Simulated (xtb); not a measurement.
Job for xtb: GFN2-xTB on CH2BNO2 (SMILES O=C=NBO), a point of a torsion scan.

```
$ xtb mol.xyz --gfn 2 --sp --chrg 0 --uhf 0
7

O      2.90183753     0.13127426    -0.65842661
C      1.80739436    -0.06682546    -0.34140322
N      0.69485508    -0.32015984    -0.01989256
B     -0.67472670    -0.36170192     0.35206119
O     -1.53320097     0.59194041     0.00571277
H     -1.09143280    -1.35247591     0.81196462
H     -1.20969158     1.48445624    -0.11808937
```

The log:

```
[...]
           -------------------------------------------------
          |                Calculation Setup                |
           -------------------------------------------------



           -------------------------------------------------
          |                 G F N 2 - x T B                 |
           -------------------------------------------------

        Reference                      10.1021/acs.jctc.8b01176
      * Hamiltonian:
        H0-scaling (s, p, d)           1.850000    2.230000    2.230000
        zeta-weighting                 0.500000
      * Dispersion:
        s8                             2.700000
        a1                             0.520000
        a2                             5.000000
        s9                             5.000000
      * Repulsion:
        kExp                           1.500000    1.000000
        rExp                           1.000000
      * Coulomb:
        alpha                          2.000000
        third order                    shell-resolved
        anisotropic                    true
        a3                             3.000000
        a5                             4.000000
        cn-shift                       1.200000
        cn-exp                         4.000000
        max-rad                        5.000000


          ...................................................
          :                      SETUP                      :
          :.................................................:
          :  # basis functions                  22          :
          :  # atomic orbitals                  22          :
          :  # shells                           12          :
          :  # electrons                        26          :
          :  max. iterations                   250          :
          :  Hamiltonian                  GFN2-xTB          :
          :  restarted?                      false          :
          :  GBSA solvation                  false          :
          :  PC potential                    false          :
          :  electronic temp.          300.0000000     K    :
          :  accuracy                    1.0000000          :
          :  -> integral cutoff          0.2500000E+02      :
          :  -> integral neglect         0.1000000E-07      :
          :  -> SCF convergence          0.1000000E-05 Eh   :
          :  -> wf. convergence          0.1000000E-03 e    :
          :  Broyden damping             0.4000000          :
          :  net charge                          0          :
          :  unpaired electrons                  0          :
          ...................................................

 iter      E             dE          RMSdq      gap      omega  full diag
   1    -15.6633501 -0.156634E+02  0.966E+00    5.46       0.0  T
   2    -15.7206620 -0.573119E-01  0.563E+00    4.83       1.0  T
   3    -15.7218532 -0.119127E-02  0.174E+00    5.19       1.0  T
   4    -15.7281184 -0.626517E-02  0.759E-01    5.20       1.0  T
   5    -15.7298741 -0.175573E-02  0.336E-01    5.20       1.0  T
   6    -15.7300435 -0.169389E-03  0.868E-02    5.22       1.0  T
   7    -15.7300655 -0.220168E-04  0.276E-02    5.20       1.4  T
   8    -15.7300612  0.431294E-05  0.291E-02    5.21       1.3  T
   9    -15.7300679 -0.672183E-05  0.588E-03    5.20       6.4  T
  10    -15.7300681 -0.142155E-06  0.235E-03    5.20      16.1  T
  11    -15.7300681 -0.400476E-07  0.378E-04    5.20     100.1  T
  12    -15.7300681 -0.699025E-09  0.118E-04    5.20     320.4  T

   *** convergence criteria satisfied after 12 iterations ***

         #    Occupation            Energy/Eh            Energy/eV
      -------------------------------------------------------------
         1        2.0000           -0.7495881             -20.3973
       ...           ...                  ...                  ...
         7        2.0000           -0.5855963             -15.9349
         8        2.0000           -0.5579754             -15.1833
         9        2.0000           -0.5168512             -14.0642
        10        2.0000           -0.5119164             -13.9300
        11        2.0000           -0.4634775             -12.6119
        12        2.0000           -0.4520988             -12.3022
        13        2.0000           -0.4349353             -11.8352 (HOMO)
        14                         -0.2437391              -6.6325 (LUMO)
        15                         -0.1820101              -4.9527
        16                         -0.1242780              -3.3818
        17                          0.0981746               2.6715
        18                          0.1156601               3.1473
       ...                                ...                  ...
        22                          1.4011779              38.1280
      -------------------------------------------------------------
                  HL-Gap            0.1911962 Eh            5.2027 eV
             Fermi-level           -0.3393372 Eh           -9.2338 eV

 SCC (total)                   0 d,  0 h,  0 min,  0.003 sec
 SCC setup                      ...        0 min,  0.000 sec (  2.183%)
 Dispersion                     ...        0 min,  0.000 sec (  1.064%)
 classical contributions        ...        0 min,  0.000 sec (  0.430%)
 integral evaluation            ...        0 min,  0.000 sec ( 14.091%)
 iterations                     ...        0 min,  0.001 sec ( 49.496%)
 molecular gradient             ...        0 min,  0.001 sec ( 30.967%)
 printout                       ...        0 min,  0.000 sec (  1.573%)

         :::::::::::::::::::::::::::::::::::::::::::::::::::::
         ::                     SUMMARY                     ::
         :::::::::::::::::::::::::::::::::::::::::::::::::::::
         :: total energy             -15.534122376451 Eh    ::
         :: gradient norm              0.021876792777 Eh/a0 ::
         :: HOMO-LUMO gap              5.202712341184 eV    ::
         ::.................................................::
         :: SCC energy               -15.730067626713 Eh    ::
         :: -> isotropic ES            0.067173524832 Eh    ::
         :: -> anisotropic ES          0.007324105940 Eh    ::
         :: -> anisotropic XC          0.004283076649 Eh    ::
         :: -> dispersion             -0.002811985333 Eh    ::
         :: repulsion energy           0.195945250262 Eh    ::
         :: add. restraining           0.000000000000 Eh    ::
         :: total charge               0.000000000000 e     ::
         :::::::::::::::::::::::::::::::::::::::::::::::::::::

           -------------------------------------------------
          |                Property Printout                |
           -------------------------------------------------

    * Orbital Energies and Occupations

         #    Occupation            Energy/Eh            Energy/eV
      -------------------------------------------------------------
         1        2.0000           -0.7495881             -20.3973
         2        2.0000           -0.7060725             -19.2132
         3        2.0000           -0.6824147             -18.5694
         4        2.0000           -0.6082235             -16.5506
         5        2.0000           -0.5979843             -16.2720
         6        2.0000           -0.5862287             -15.9521
         7        2.0000           -0.5855963             -15.9349
         8        2.0000           -0.5579754             -15.1833
         9        2.0000           -0.5168512             -14.0642
        10        2.0000           -0.5119164             -13.9300
        11        2.0000           -0.4634775             -12.6119
Note: The following floating-point exceptions are signalling: IEEE_DENORMAL
normal termination of xtb
        12        2.0000           -0.4520988             -12.3022
        13        2.0000           -0.4349353             -11.8352 (HOMO)
        14                         -0.2437391              -6.6325 (LUMO)
        15                         -0.1820101              -4.9527
        16                         -0.1242780              -3.3818
        17                          0.0981746               2.6715
        18                          0.1156601               3.1473
        19                          0.4063888              11.0584
        20                          0.4731892              12.8761
        21                          0.5489199              14.9369
        22                          1.4011779              38.1280
      -------------------------------------------------------------
                  HL-Gap            0.1911962 Eh            5.2027 eV
             Fermi-level           -0.3393372 Eh           -9.2338 eV

     #   Z          covCN         q      C6AA      α(0)
     1   8 O        0.856    -0.275    19.335     5.895
     2   6 C        1.767     0.325    23.978     7.917
     3   7 N        1.751    -0.260    27.546     7.769
     4   5 B        2.569     0.380    16.727     6.989
     5   8 O        1.594    -0.419    21.248     6.221
     6   1 H        0.939    -0.063     4.410     3.283
     7   1 H        0.806     0.311     0.688     1.303

 Mol. C6AA /au·bohr⁶  :        678.790303
 Mol. C8AA /au·bohr⁸  :      16092.225163
 Mol. α(0) /au        :         39.376726


Wiberg/Mayer (AO) data.
largest (>0.10) Wiberg bond orders for each atom

 ---------------------------------------------------------------------------
     #   Z sym  total        # sym  WBO       # sym  WBO       # sym  WBO
 ---------------------------------------------------------------------------
     1   8 O    2.328 --     2 C    1.893     3 N    0.365
     2   6 C    3.948 --     3 N    1.998     1 O    1.893
     3   7 N    3.456 --     2 C    1.998     4 B    1.048     1 O    0.365
     4   5 B    3.350 --     5 O    1.282     3 N    1.048     6 H    0.946
     5   8 O    2.245 --     4 B    1.282     7 H    0.876
     6   1 H    0.996 --     4 B    0.946
     7   1 H    0.903 --     5 O    0.876
 ---------------------------------------------------------------------------

Topologies differ in total number of bonds
Writing topology from bond orders to xtbtopo.mol

molecular dipole:
                 x           y           z       tot (Debye)
 q only:       -0.593       0.353       0.225
   full:       -0.462       0.650       0.197       2.087
molecular quadrupole (traceless):
                xx          xy          yy          xz          yz          zz
 q only:       -7.129      -1.419       4.945       1.831      -0.032       2.184
  q+dip:       -8.293      -1.431       5.931       1.784      -0.175       2.362
   full:       -9.903      -1.944       6.323       2.717       0.585       3.579


           -------------------------------------------------
          | TOTAL ENERGY              -15.534122376451 Eh   |
          | GRADIENT NORM               0.021876792777 Eh/α |
          | HOMO-LUMO GAP               5.202712341184 eV   |
           -------------------------------------------------

------------------------------------------------------------------------
------------------------------------------------------------------------
 total:
 SCF:
```

The run finished.

Cost: about 0.020 core-seconds (a rough figure).
